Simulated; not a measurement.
Input (MP2/6-31G*):

Input for the program:
```yaml
crystal:
  periodic: [false, false, false]
  atoms:
    - {symbol: Si, position_ang: [-0.00252809, 0.20600786, 1.26483190]}
    - {symbol: Si, position_ang: [0.00028961, -0.07169697, -1.09448491]}
    - {symbol: H, position_ang: [-1.11366971, -0.83677321, 1.45814679]}
    - {symbol: H, position_ang: [1.14538885, -0.79653817, 1.45610886]}
    - {symbol: H, position_ang: [0.02391269, -1.43144842, -1.75384508]}
    - {symbol: H, position_ang: [-1.18398486, 0.57133264, -1.77157706]}
    - {symbol: H, position_ang: [1.15969169, 0.61307477, -1.77369133]}
basis:
  gaussian:
    orbitals: 6-31G*
total_charge: -1
magnetization: {spin_polarized: false}
correlation: {method: mp2, electrons: outside_noble_gas}
relax: {f_tol: 0.003, max_steps: 120}
```

Output:

```
WARN dft: RAYON_NUM_THREADS=1 ignored (pool sized by the plan → 1); use --threads N
Functional definition: HF
these checks for a lower state are left out or cut short: cluster_reference
integrals: 0.01 GiB planned
519 factors; integrals over basis functions are off by at most 5.3e-4 eV
mean field: 0.09 GiB planned
mean field evaluation 1: about -15800.7179 eV, gradient 1.3e1 eV
mean field evaluation 2: about -15800.7548 eV, gradient 1.3e1 eV
mean field evaluation 4: about -15801.7932 eV, gradient 1.3e0 eV
mean field evaluation 8: about -15801.8068 eV, gradient 6.7e-4 eV
mean field -15801.80678938 eV, -580.7056886603 hartree, gradient 1.5e-6 eV, S^2 0.000000; 0 other end points of the search recorded, 0 dependent functions left out
10 core orbitals not correlated
reference -15801.80678938 eV, -580.7056886603 hartree; 7, 7 occupied and 31, 31 virtual orbitals, 519 factors
densities: 0.07 GiB planned
second order -4.54643208 eV of doubles, -0.00000000 eV of singles
the calculation of the forces begins
relax step   1: F+E_penalty+E_count = -15806.35322145 eV  Δ(F+E_penalty+E_count) = +0.000e0 eV  max|allowed force component| = 1.396e-1 eV/Å  Δτ_max = 0.0000 Å  (42 SCF iters, accepted)
these checks for a lower state are left out or cut short: starts, cluster_reference, orbital_swaps, neighbouring_geometries, increment
integrals: 0.01 GiB planned
519 factors; integrals over basis functions are off by at most 5.5e-4 eV
mean field: 0.09 GiB planned
mean field evaluation 16: about -15801.8135 eV, gradient 2.0e-1 eV
mean field -15801.81370143 eV, -580.7059426735 hartree, gradient 2.1e-6 eV, S^2 0.000000; 0 other end points of the search recorded, 0 dependent functions left out
10 core orbitals not correlated
reference -15801.81370143 eV, -580.7059426735 hartree; 7, 7 occupied and 31, 31 virtual orbitals, 519 factors
densities: 0.07 GiB planned
second order -4.53918276 eV of doubles, -0.00000000 eV of singles
the calculation of the forces begins
relax step   2: F+E_penalty+E_count = -15806.35288419 eV  Δ(F+E_penalty+E_count) = +3.373e-4 eV  max|allowed force component| = 1.201e-1 eV/Å  Δτ_max = 0.0320 Å  (41 SCF iters, rejected (line search))
these checks for a lower state are left out or cut short: starts, cluster_reference, orbital_swaps, neighbouring_geometries, increment
integrals: 0.01 GiB planned
519 factors; integrals over basis functions are off by at most 5.4e-4 eV
mean field: 0.09 GiB planned
mean field -15801.81160810 eV, -580.7058657452 hartree, gradient 2.3e-6 eV, S^2 0.000000; 0 other end points of the search recorded, 0 dependent functions left out
10 core orbitals not correlated
reference -15801.81160810 eV, -580.7058657452 hartree; 7, 7 occupied and 31, 31 virtual orbitals, 519 factors
densities: 0.07 GiB planned
second order -4.54446746 eV of doubles, -0.00000000 eV of singles
the calculation of the forces begins
mean field evaluation 32: about -15801.8116 eV, gradient 2.3e-6 eV
relax step   3: F+E_penalty+E_count = -15806.35607556 eV  Δ(F+E_penalty+E_count) = -2.854e-3 eV  max|allowed force component| = 1.544e-2 eV/Å  Δτ_max = 0.0156 Å  (32 SCF iters, accepted)
these checks for a lower state are left out or cut short: starts, cluster_reference, orbital_swaps, neighbouring_geometries, increment
integrals: 0.01 GiB planned
519 factors; integrals over basis functions are off by at most 5.4e-4 eV
mean field: 0.09 GiB planned
mean field -15801.81174746 eV, -580.7058708664 hartree, gradient 1.9e-6 eV, S^2 0.000000; 0 other end points of the search recorded, 0 dependent functions left out
10 core orbitals not correlated
reference -15801.81174746 eV, -580.7058708664 hartree; 7, 7 occupied and 31, 31 virtual orbitals, 519 factors
densities: 0.07 GiB planned
second order -4.54440451 eV of doubles, -0.00000000 eV of singles
the calculation of the forces begins
relax step   4: F+E_penalty+E_count = -15806.35615197 eV  Δ(F+E_penalty+E_count) = -7.641e-5 eV  max|allowed force component| = 8.306e-3 eV/Å  Δτ_max = 0.0035 Å  (31 SCF iters, accepted)
these checks for a lower state are left out or cut short: starts, cluster_reference, orbital_swaps, neighbouring_geometries, increment
integrals: 0.01 GiB planned
519 factors; integrals over basis functions are off by at most 5.3e-4 eV
mean field: 0.09 GiB planned
mean field -15801.80978080 eV, -580.7057985930 hartree, gradient 3.0e-6 eV, S^2 0.000000; 0 other end points of the search recorded, 0 dependent functions left out
10 core orbitals not correlated
reference -15801.80978080 eV, -580.7057985930 hartree; 7, 7 occupied and 31, 31 virtual orbitals, 519 factors
densities: 0.07 GiB planned
second order -4.54614627 eV of doubles, -0.00000000 eV of singles
the calculation of the forces begins
relax step   5: F+E_penalty+E_count = -15806.35592707 eV  Δ(F+E_penalty+E_count) = +2.249e-4 eV  max|allowed force component| = 4.765e-2 eV/Å  Δτ_max = 0.0152 Å  (31 SCF iters, rejected (line search))
these checks for a lower state are left out or cut short: starts, cluster_reference, orbital_swaps, neighbouring_geometries, increment
integrals: 0.01 GiB planned
519 factors; integrals over basis functions are off by at most 5.4e-4 eV
mean field: 0.09 GiB planned
mean field -15801.81180148 eV, -580.7058728515 hartree, gradient 1.4e-6 eV, S^2 0.000000; 0 other end points of the search recorded, 0 dependent functions left out
10 core orbitals not correlated
reference -15801.81180148 eV, -580.7058728515 hartree; 7, 7 occupied and 31, 31 virtual orbitals, 519 factors
densities: 0.07 GiB planned
second order -4.54442788 eV of doubles, -0.00000000 eV of singles
the calculation of the forces begins
relax step   6: F+E_penalty+E_count = -15806.35622936 eV  Δ(F+E_penalty+E_count) = -7.739e-5 eV  max|allowed force component| = 3.073e-3 eV/Å  Δτ_max = 0.0076 Å  (32 SCF iters, accepted)
these checks for a lower state are left out or cut short: starts, cluster_reference, orbital_swaps, neighbouring_geometries, increment
integrals: 0.01 GiB planned
519 factors; integrals over basis functions are off by at most 5.3e-4 eV
mean field: 0.09 GiB planned
mean field evaluation 64: about -15801.8118 eV, gradient 1.6e-6 eV
mean field -15801.81179144 eV, -580.7058724827 hartree, gradient 1.6e-6 eV, S^2 0.000000; 0 other end points of the search recorded, 0 dependent functions left out
10 core orbitals not correlated
reference -15801.81179144 eV, -580.7058724827 hartree; 7, 7 occupied and 31, 31 virtual orbitals, 519 factors
densities: 0.07 GiB planned
second order -4.54444131 eV of doubles, -0.00000000 eV of singles
the calculation of the forces begins
relax step   7: F+E_penalty+E_count = -15806.35623275 eV  Δ(F+E_penalty+E_count) = -3.388e-6 eV  max|allowed force component| = 6.487e-4 eV/Å  Δτ_max = 0.0017 Å  (32 SCF iters, accepted)
these checks for a lower state are left out or cut short: cluster_reference
integrals: 0.01 GiB planned
519 factors; integrals over basis functions are off by at most 5.3e-4 eV
mean field: 0.09 GiB planned
mean field -15801.81179144 eV, -580.7058724827 hartree, gradient 1.6e-6 eV, S^2 0.000000; 1 other end points of the search recorded, 0 dependent functions left out
10 core orbitals not correlated
reference -15801.81179144 eV, -580.7058724827 hartree; 7, 7 occupied and 31, 31 virtual orbitals, 519 factors
densities: 0.07 GiB planned
second order -4.54444131 eV of doubles, -0.00000000 eV of singles
the calculation of the forces begins
Total energy: -15806.35623275 eV, -580.8728776204 hartree
Atom 0 at    -0.002262     0.190573     1.254894 Å, force    -0.000001     0.000004    -0.000534 eV/Å
Atom 1 at     0.000263    -0.070414    -1.099002 Å, force    -0.000009     0.000544     0.000649 eV/Å
Atom 2 at    -1.125621    -0.832894     1.474236 Å, force     0.000157    -0.000025     0.000148 eV/Å
Atom 3 at     1.157224    -0.792235     1.472177 Å, force    -0.000156    -0.000031     0.000149 eV/Å
Atom 4 at     0.023904    -1.431456    -1.763257 Å, force     0.000003    -0.000209    -0.000409 eV/Å
Atom 5 at    -1.186271     0.574281    -1.775720 Å, force     0.000187    -0.000138    -0.000001 eV/Å
Atom 6 at     1.161864     0.616102    -1.777839 Å, force    -0.000182    -0.000145    -0.000001 eV/Å
Dipole moment:     0.002478    -0.163789    -0.486310 e Å
Checks for a lower state left out: cluster_reference
```

The dipole moment of an ion depends on the origin.
